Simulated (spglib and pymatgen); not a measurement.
# TiCu$_{2}$: a form to analyse

```yaml
crystal:
  lattice:
    - [3.97176, -2.26202, 0.00000]
    - [3.97176, 2.26202, 0.00000]
    - [0.00000, 0.00000, 4.37470]
  atoms:
    - { symbol: Ti, position: [0.79354, 0.20646, 0.75000] }
    - { symbol: Ti, position: [0.20646, 0.79354, 0.25000] }
    - { symbol: Cu, position: [0.48478, 0.86142, 0.75000] }
    - { symbol: Cu, position: [0.51522, 0.13858, 0.25000] }
    - { symbol: Cu, position: [0.86142, 0.48478, 0.25000] }
    - { symbol: Cu, position: [0.13858, 0.51522, 0.75000] }
```

Task: Give the reciprocal lattice vectors (with 2π) and the volume of the Brillouin zone.

Result: rows in 1/Å:
```
 0.7910  -1.3888   0.0000
 0.7910   1.3888   0.0000
 0.0000   0.0000   1.4363
```

Zone volume 3.156 Å⁻³.

Task: How many irreducible k-points remain of a Γ-centred 12×12×10 mesh, with time reversal?

Result: 258 of 1440.

Coordinates from mp-1077023 of the Materials Project (computed, not measured). (spglib and pymatgen; tolerance 0.01 Å.)
